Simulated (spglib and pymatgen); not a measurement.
Space group Pnma (No. 62); a = 7.1456 Å, b = 4.5895 Å, c = 7.6757 Å, α = β = γ = 90.00°

```tsv
atom	site	symmetry	x	y	z
Ce	4c	.m.	0.0249	0.2500	0.7005
Ga	4c	.m.	0.1725	0.2500	0.0797
Pd	4c	.m.	0.2860	0.2500	0.4080
```

Question: How many optical modes are there at Γ, of which symmetry, and which show in IR and Raman spectra?

Answer: Point group mmm, 12 atoms in the primitive cell, 36 modes. Γ = 6Ag + 3B1g + 6B2g + 3B3g + 3Au + 6B1u + 3B2u + 6B3u. Acoustic: B1u + B2u + B3u. IR active: 5B1u + 2B2u + 5B3u. Raman active: 6Ag + 3B1g + 6B2g + 3B3g. Silent: 3Au. (Labels as in phonopy's character tables, standard setting.)

The structure is the DFT-relaxed one (GGA, GGA+U or r2SCAN) of Materials Project entry mp-1102053. By spglib and pymatgen, symprec 0.01 Å.
